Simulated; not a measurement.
CH2S, SMILES `[CH]S` (H–C–S–H torsion 0°) (charge 0, multiplicity 1).

Cartesian coordinates (Å):
```xyz
4

C     -0.8880     0.4797     0.0024
S      0.7282     0.6626     0.0051
H     -1.1958    -0.5714    -0.0049
H      1.3556    -0.5709    -0.0026
```
Charge 0, spin multiplicity 1.

Frozen-core energies in 6-31g from the program at a geometry from B3LYP-D3(BJ)/def2-TZVP; the HF reference has <S^2> = 0.00 (restricted, and unstable towards unrestricted orbitals) and the T1 diagnostic is 0.031.

```json
[
 {"level": "HF", "energy (Ha)": "-436.34706"},
 {"level": "MP2", "energy (Ha)": "-436.47852"},
 {"level": "CCSD", "energy (Ha)": "-436.50534"}
]
```

Problem. Estimate the energies of CCSD(T), CCSDT, CCSDT(Q) and CCSDTQ, and give each level's difference from CCSDTQ.

Solution. 
```json
[
 {"level": "MP2", "energy (Ha)": "-436.47852", "difference from CCSDTQ (mHa)": "33.23"},
 {"level": "CCSD", "energy (Ha)": "-436.50534", "difference from CCSDTQ (mHa)": "6.42"},
 {"level": "CCSD(T)", "energy (Ha)": "-436.51064", "difference from CCSDTQ (mHa)": "1.11"},
 {"level": "CCSDT", "energy (Ha)": "-436.51154", "difference from CCSDTQ (mHa)": "0.22"},
 {"level": "CCSDT(Q)", "energy (Ha)": "-436.51179", "difference from CCSDTQ (mHa)": "-0.03"},
 {"level": "CCSDTQ", "energy (Ha)": "-436.51176", "difference from CCSDTQ (mHa)": "0.00"}
]
```
